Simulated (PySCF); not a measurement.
Gas-phase reaction: Al + H + HCl = AlH₂Cl

Computed with PySCF and rigid-rotor harmonic-oscillator thermochemistry at 1 bar. † marks an energy on the PBE0/def2-TZVP geometry and frequencies; other levels use their own. CCSD(T) freezes the core. Open shells (unrestricted): Al (multiplicity 2), H (multiplicity 2); the rest are closed-shell singlets. Spin-orbit splitting is ignored; it lowers the true energy and changes the entropy of Al. AlH₂Cl: computed as isolated molecules; such fragments, hydroxides, amides, oligomers or adducts are transient or little studied in the gas. CCSD(T) isn't extrapolated to the basis-set limit.

ωB97X-V/def2-TZVP† gives ΔH°(298 K) = -590 kJ.

Q: What do PBE0/def2-TZVP, ωB97M-V/def2-TZVP†, CCSD(T)/def2-TZVPP† give?

A: PBE0/def2-TZVP: -561 kJ; ωB97M-V/def2-TZVP†: -583 kJ; CCSD(T)/def2-TZVPP†: -564 kJ. For scale, ΔH°(298 K) is -590 kJ at this level, -583 kJ at ωB97M-V/def2-TZVP†, and runs from -933 to -488 kJ over the 20 levels computed.
